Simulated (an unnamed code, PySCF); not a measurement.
Reaction (SMILES): O[Si](O)(O)Br + 4 [H][H] (H2) -> Br (HBr) + 3 O (H2O) + [SiH4] (SiH4)
Structures are relaxed separately at B3LYP-D3(BJ)/def2-TZVP in the unnamed code, one conformer each, not searched for the lowest. Frequencies are from the unnamed code or PySCF.
Geometry of the first species:
SMILES: O[Si](O)(O)Br
```xyz
8

Si     0.2120    -0.2105    -0.8024
Br    -0.3440     0.3416     1.3022
O      0.9340     1.0566    -1.5165
O     -1.1300    -0.6090    -1.6250
O      1.2306    -1.4746    -0.7742
H      0.4831     1.9049    -1.5170
H     -1.7120    -1.2813    -1.2612
H      2.0259    -1.4149    -0.2386
```
Charge 0, spin multiplicity 1.

Quantity: energy of full hydrogenation (enthalpy at 298 K, with B3LYP-D3(BJ) rigid-rotor harmonic-oscillator terms), in kcal/mol. Correlated levels leave the core frozen unless marked. No spin-orbit coupling. Frozen are the shells of the preceding noble gas and the d and f shells that filled before the atom's block. No relativistic terms. Basis-set limits of correlation are two-point, X^-3; Hartree-Fock from the larger set. [CCSD(T)-MP2]/basis is that difference in the basis named.

| level | program | energy of full hydrogenation (kcal/mol) |
|---|---|---|
| HF/def2-TZVPP | unnamed code | 82.5 |
| HF-D3(BJ)/def2-TZVPD | PySCF + dftd3 | 94.9 |
| HF-D4/def2-TZVPD | PySCF + dftd4 | 93.4 |
| MP2/def2-SVPD | unnamed code | 67.6 |
| CCSD/6-31G | unnamed code | 64.8 |
| CCSD/def2-SVP | unnamed code | 72.5 |
| RI-MP2/CBS(def2-TZVPPD,def2-QZVPPD)+[CCSD(T)-MP2]/def2-TZVPPD | unnamed code | 88.2 |
